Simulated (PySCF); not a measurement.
Gas-phase reaction: 6 SiH2 + O2 = 2 Si2H6 + 2 SiO

Computed with PySCF and rigid-rotor harmonic-oscillator thermochemistry at 1 bar. † marks an energy on the PBE0/def2-TZVP geometry and frequencies; other levels use their own. 6-31G* has spherical d functions here. Open shells (unrestricted): O2 (multiplicity 3); the rest are closed-shell singlets. B3LYP is the form with VWN-RPA correlation.

B3LYP/6-31G* gives ΔH°(298 K) = -1534 kJ.

Question: What do ωB97X-V/def2-TZVP†, HF/6-31G*, B3LYP/def2-TZVP† give?

Answer: ωB97X-V/def2-TZVP†: -1637 kJ; HF/6-31G*: -1386 kJ; B3LYP/def2-TZVP†: -1574 kJ. For scale, ΔH°(298 K) is -1534 kJ at this level, -1607 kJ at ωB97M-V/def2-TZVP†, and runs from -1757 to -1386 kJ over the 19 levels computed († marks an energy on the PBE0/def2-TZVP geometry).
